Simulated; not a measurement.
Breaking a bond: SMILES CO. The C1–H6 bond (C1 also carries H, H, O; H6 carries nothing else) is stretched with both fragments frozen at the PBE0/def2-TZVP optimised geometry.

Methods: RKS-PBE = restricted PBE/cc-pVTZ run with an electronic-structure code; UKS-PBE = unrestricted PBE/cc-pVTZ; UKS-B3LYP = unrestricted B3LYP/cc-pVTZ; MRCISD+Q = unnamed code with FIC MRCISD+Q on CASSCF(2,2)/cc-pVTZ, frozen core.

Energies relative to the lowest point of each curve near equilibrium, in kcal/mol; the last columns give the difference from MRCISD+Q:

```tsv
R / Å	RKS-PBE	UKS-PBE	UKS-B3LYP	MRCISD+Q	RKS-PBE − MRCISD+Q	UKS-PBE − MRCISD+Q	UKS-B3LYP − MRCISD+Q
0.81	57.0	57.0	54.7	55.3	1.7	1.7	-0.7
0.87	31.4	31.4	29.6	29.9	1.5	1.5	-0.3
0.95	11.4	11.4	10.3	10.3	1.1	1.1	0.0
0.99	5.8	5.8	5.0	5.0	0.8	0.8	0.0
1.02	3.0	3.0	2.4	2.4	0.6	0.6	0.0
1.06	0.8	0.8	0.5	0.5	0.3	0.3	0.0
1.10	0.0	0.0	0.0	0.0	0.0	0.0	0.0
1.13	0.2	0.2	0.4	0.4	-0.2	-0.2	0.0
1.18	1.6	1.6	2.2	2.3	-0.7	-0.7	-0.1
1.27	6.7	6.7	7.9	8.2	-1.5	-1.5	-0.3
1.38	15.5	15.5	17.3	17.9	-2.4	-2.4	-0.5
1.46	22.7	22.7	25.0	25.7	-3.0	-3.0	-0.7
1.62	37.4	37.4	40.7	41.5	-4.1	-4.1	-0.7
1.82	54.6	54.6	59.1	59.4	-4.8	-4.8	-0.2
2.00	68.1	68.1	73.7	72.7	-4.6	-4.6	1.0
2.18	79.8	79.8	85.3	83.3	-3.5	-3.5	2.0
2.44	93.5	91.7	95.1	94.0	-0.5	-2.3	1.0
2.69	103.8	97.4	100.0	100.3	3.5	-2.9	-0.3
2.98	112.8	100.6	103.0	104.2	8.6	-3.6	-1.2
3.33	120.6	102.2	104.7	106.4	14.2	-4.2	-1.7
3.85	127.8	102.9	105.6	107.4	20.4	-4.5	-1.8
```

RKS-PBE is furthest from MRCISD+Q at 3.85 (20.4 kcal/mol, above); its mean absolute difference over the points is 3.7 kcal/mol.

UKS-PBE is furthest from MRCISD+Q at 1.82 (-4.8 kcal/mol, below); its mean absolute difference over the points is 2.3 kcal/mol.

UKS-B3LYP is furthest from MRCISD+Q at 2.18 (2.0 kcal/mol, above); its mean absolute difference over the points is 0.6 kcal/mol.

The restricted form behind RKS-PBE keeps the bonding electrons paired and can't separate into open-shell fragments. The unrestricted determinant behind UKS-PBE is spin-contaminated at 2.44 to 3.85 Å (<S²> up to 1.0, against 0.00 for a pure singlet). The unrestricted determinant behind UKS-B3LYP is spin-contaminated at 2.18 to 3.85 Å (<S²> up to 1.0, against 0.00 for a pure singlet).
